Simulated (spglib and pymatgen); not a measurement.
```cif
data_Br24Na4Rb8Y4
_chemical_formula_sum 'Rb8 Na4 Y4 Br24'
_space_group_name_H-M_alt 'Fm-3m'
_space_group_IT_number 225
_space_group_name_Hall '-F 4 2 3'
_cell_length_a 11.41746
_cell_length_b 11.41746
_cell_length_c 11.41746
_cell_angle_alpha 90.000
_cell_angle_beta 90.000
_cell_angle_gamma 90.000
loop_
_atom_site_label
_atom_site_type_symbol
_atom_site_symmetry_multiplicity
_atom_site_Wyckoff_symbol
_atom_site_fract_x
_atom_site_fract_y
_atom_site_fract_z
_atom_site_occupancy
Rb1 Rb 8 c 0.25000 0.25000 0.25000 1
Na1 Na 4 b 0.50000 0.50000 0.50000 1
Y1 Y 4 a 0.00000 0.00000 0.00000 1
Br1 Br 24 e 0.00000 0.00000 0.24464 1
```

Question: Treat the ions as point charges Rb +1, Na +1, Y +3, Br -1: what are the Madelung potentials and the lattice sum per formula unit?

Answer: Ewald energy -67.87 eV per Rb2NaYBr6 (-6548 kJ/mol). Potentials: Rb (8c) -6.79 V, Na (4b) -10.71 V, Y (4a) -20.54 V, Br (24e) 8.30 V (zero of potential: the cell average). This is the point-charge term alone, without repulsion, polarisation or covalency.

Structure: Materials Project mp-1110697, relaxed with DFT. Analysis: spglib and pymatgen, 0.01 Å.
